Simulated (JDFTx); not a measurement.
An input for JDFTx (a modified build) (YGe(010), linear PCM (GLSSA13), water, 0.5 M NaCl; bohr, hartree) and the course of its log:

```
lattice \
  7.4731109324 0.0000000000 0.0000000000 \
  0.0000000000 8.0928655123 0.0000000000 \
  0.0000000000 0.0000000000 45.9203448284
coords-type Lattice
ion Ge 0.7500000000 0.0000000000 -0.1507027390 0
ion Ge 0.2500000000 0.0000000000 -0.0730936270 0
ion Ge 0.7500000000 0.5000000000 0.0730936270 0
ion Ge 0.2500000000 0.5000000000 0.1507027390 0
ion Y 0.2500000000 0.5000000000 -0.1680123401 0
ion Y 0.7500000000 0.5000000000 -0.0491601200 0
ion Y 0.2500000000 0.0000000000 0.0491601200 0
ion Y 0.7500000000 0.0000000000 0.1680123401 0
ion-species pseudo/ge_pbe_v1.4.upf
ion-species pseudo/y_pbe_v1.4.upf
elec-cutoff 20 100
elec-ex-corr gga-PBE
coulomb-interaction Slab 001
coulomb-truncation-embed 0 0 0
kpoint-folding 6 6 1
elec-smearing Fermi 0.01
elec-n-bands 66
electronic-scf nIterations 100 energyDiffThreshold 1e-08
fluid LinearPCM
pcm-variant GLSSA13
fluid-solvent H2O
fluid-cation Na+ 0.5
fluid-anion Cl- 0.5
fluid-minimize nIterations 400 knormThreshold 1e-12
wavefunction read vac.wfns
elec-initial-eigenvals vac.eigenvals
dump-name f0.$VAR
dump End State Ecomponents EigStats BandEigs Forces ElecDensity IonicPositions Fillings Kpoints Dtot FluidDebug BoundCharge FluidDensity
```

```
[one cycle in 5 is shown, and the last three; fluid-solver lines are left out]
	FillingsUpdate:  mu: -0.081649747  nElectrons: 100.000000
SCF: Cycle:  0   F: -531.777654010566266   dF: -3.951e-03   |Residual|: 1.294e-02   |deigs|: 1.135e-03
	FillingsUpdate:  mu: -0.050959149  nElectrons: 100.000000
SCF: Cycle:  5   F: -531.786255051836974   dF: +2.224e-04   |Residual|: 6.803e-03   |deigs|: 2.255e-03
	FillingsUpdate:  mu: -0.024936044  nElectrons: 100.000000
SCF: Cycle: 10   F: -531.737747249705762   dF: +4.710e-02   |Residual|: 2.156e-02   |deigs|: 1.656e-02
	FillingsUpdate:  mu: -0.047135056  nElectrons: 100.000000
SCF: Cycle: 15   F: -531.790116848752973   dF: -1.901e-03   |Residual|: 3.816e-03   |deigs|: 2.868e-03
	FillingsUpdate:  mu: -0.043018586  nElectrons: 100.000000
SCF: Cycle: 20   F: -531.789047583941169   dF: +1.824e-04   |Residual|: 3.875e-03   |deigs|: 4.829e-04
	FillingsUpdate:  mu: -0.043749757  nElectrons: 100.000000
SCF: Cycle: 25   F: -531.788688274531637   dF: +3.851e-04   |Residual|: 4.164e-03   |deigs|: 1.678e-03
	FillingsUpdate:  mu: -0.040315441  nElectrons: 100.000000
SCF: Cycle: 30   F: -531.788684550278049   dF: +2.999e-04   |Residual|: 5.919e-03   |deigs|: 1.029e-03
	FillingsUpdate:  mu: -0.029782617  nElectrons: 100.000000
SCF: Cycle: 35   F: -531.784279066612839   dF: +9.204e-05   |Residual|: 7.188e-03   |deigs|: 6.665e-04
	FillingsUpdate:  mu: -0.029421031  nElectrons: 100.000000
SCF: Cycle: 40   F: -531.784565010107258   dF: -4.064e-03   |Residual|: 6.994e-03   |deigs|: 3.049e-03
	FillingsUpdate:  mu: -0.018725132  nElectrons: 100.000000
SCF: Cycle: 45   F: -531.767763772131161   dF: +1.376e-02   |Residual|: 1.486e-02   |deigs|: 9.120e-03
	FillingsUpdate:  mu: -0.038008746  nElectrons: 100.000000
SCF: Cycle: 50   F: -531.786008530003869   dF: +2.126e-03   |Residual|: 7.960e-03   |deigs|: 2.985e-03
	FillingsUpdate:  mu: -0.040317105  nElectrons: 100.000000
SCF: Cycle: 55   F: -531.785046715149065   dF: +8.751e-04   |Residual|: 9.199e-03   |deigs|: 6.196e-04
	FillingsUpdate:  mu: -0.042893021  nElectrons: 100.000000
SCF: Cycle: 60   F: -531.784234405307416   dF: +1.212e-03   |Residual|: 9.875e-03   |deigs|: 1.153e-02
	FillingsUpdate:  mu: -0.041877473  nElectrons: 100.000000
SCF: Cycle: 65   F: -531.781856897608805   dF: +3.873e-03   |Residual|: 1.129e-02   |deigs|: 2.577e-03
	FillingsUpdate:  mu: -0.036279517  nElectrons: 100.000000
SCF: Cycle: 70   F: -531.787749128744963   dF: -8.910e-04   |Residual|: 4.494e-03   |deigs|: 2.575e-03
	FillingsUpdate:  mu: -0.039685344  nElectrons: 100.000000
SCF: Cycle: 75   F: -531.789058605848822   dF: -5.774e-05   |Residual|: 5.312e-03   |deigs|: 1.951e-04
	FillingsUpdate:  mu: -0.037552239  nElectrons: 100.000000
SCF: Cycle: 80   F: -531.788925967505293   dF: +9.049e-05   |Residual|: 4.715e-03   |deigs|: 6.330e-04
	FillingsUpdate:  mu: -0.027739582  nElectrons: 100.000000
SCF: Cycle: 85   F: -531.782750851349192   dF: -1.544e-03   |Residual|: 8.156e-03   |deigs|: 1.212e-03
	FillingsUpdate:  mu: -0.036545321  nElectrons: 100.000000
SCF: Cycle: 90   F: -531.788876668318835   dF: -1.223e-02   |Residual|: 3.743e-03   |deigs|: 1.402e-02
	FillingsUpdate:  mu: -0.037084896  nElectrons: 100.000000
SCF: Cycle: 95   F: -531.786562366665748   dF: -7.297e-05   |Residual|: 7.896e-03   |deigs|: 2.761e-03
	FillingsUpdate:  mu: -0.031064451  nElectrons: 100.000000
SCF: Cycle: 97   F: -531.786310057215360   dF: -1.768e-03   |Residual|: 5.933e-03   |deigs|: 6.551e-03
	FillingsUpdate:  mu: -0.031570509  nElectrons: 100.000000
SCF: Cycle: 98   F: -531.786703472086060   dF: -3.934e-04   |Residual|: 5.491e-03   |deigs|: 5.768e-04
	FillingsUpdate:  mu: -0.033453241  nElectrons: 100.000000
SCF: Cycle: 99   F: -531.787920171333894   dF: -1.217e-03   |Residual|: 4.648e-03   |deigs|: 2.088e-03
SCF: None of the convergence criteria satisfied after 100 iterations.
IonicMinimize: Iter:   0  F: -531.787920171333894  |grad|_K:  0.000e+00
IonicMinimize: Converged (|grad|_K<1.000000e-04).
```

This run gave no converged result. The electronic loop ended without meeting its threshold, so the last energy, levels and forces aren't results.
